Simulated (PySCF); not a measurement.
Gas-phase reaction: 3 Si2H6 = c-Si3H6 + 3 SiH4

Computed with PySCF and rigid-rotor harmonic-oscillator thermochemistry at 1 bar. † marks an energy on the PBE0/def2-TZVP geometry and frequencies; other levels use their own. MP2 freezes the core. All species are closed-shell singlets. B3LYP is the form with VWN-RPA correlation. c-Si3H6: computed as isolated molecules; such fragments, hydroxides, amides, oligomers or adducts are transient or little studied in the gas. MP2 isn't extrapolated to the basis-set limit.

PBE0/def2-TZVP gives ΔH°(298 K) = 130 kJ.

What do MP2/def2-SVP†, B3LYP/def2-TZVP†, ωB97X-V/def2-TZVP† give?

MP2/def2-SVP†: 122 kJ; B3LYP/def2-TZVP†: 128 kJ; ωB97X-V/def2-TZVP†: 138 kJ. For scale, ΔH°(298 K) is 130 kJ at this level, 129 kJ at ωB97M-V/def2-TZVP†, and runs from 120 to 145 kJ over the 19 levels computed († marks an energy on the PBE0/def2-TZVP geometry).
